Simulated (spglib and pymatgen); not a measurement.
```cif
data_B4Co8Fe8Sm4
_chemical_formula_sum 'Sm4 Fe8 Co8 B4'
_space_group_name_H-M_alt 'Cmm2'
_space_group_IT_number 35
_space_group_name_Hall 'C 2 -2'
_cell_length_a 5.10557
_cell_length_b 8.91767
_cell_length_c 6.89041
_cell_angle_alpha 90.000
_cell_angle_beta 90.000
_cell_angle_gamma 90.000
loop_
_atom_site_label
_atom_site_type_symbol
_atom_site_symmetry_multiplicity
_atom_site_Wyckoff_symbol
_atom_site_fract_x
_atom_site_fract_y
_atom_site_fract_z
_atom_site_occupancy
Sm1 Sm 2 b 0.00000 0.50000 0.00240 1
Sm2 Sm 2 b 0.00000 0.50000 0.49270 1
Fe1 Fe 4 c 0.25000 0.25000 0.71240 1
Fe2 Fe 4 e 0.00000 0.16770 0.00300 1
Co1 Co 2 a 0.00000 0.00000 0.28870 1
Co2 Co 4 c 0.25000 0.25000 0.28990 1
Co3 Co 2 a 0.00000 0.00000 0.71230 1
B1 B 4 e 0.00000 0.16500 0.49650 1
```

Question: Decompose the zone-centre vibrations into irreducible representations and say which are IR or Raman active.

Answer: Point group mm2, 12 atoms in the primitive cell, 36 modes. Γ = 10A1 + 4A2 + 10B1 + 12B2. Acoustic: A1 + B1 + B2. IR active: 9A1 + 9B1 + 11B2. Raman active: 9A1 + 4A2 + 9B1 + 11B2. Silent: none. (Labels as in phonopy's character tables, standard setting.)

Coordinates from mp-1219073 of the Materials Project (computed, not measured). (spglib and pymatgen; tolerance 0.01 Å.)
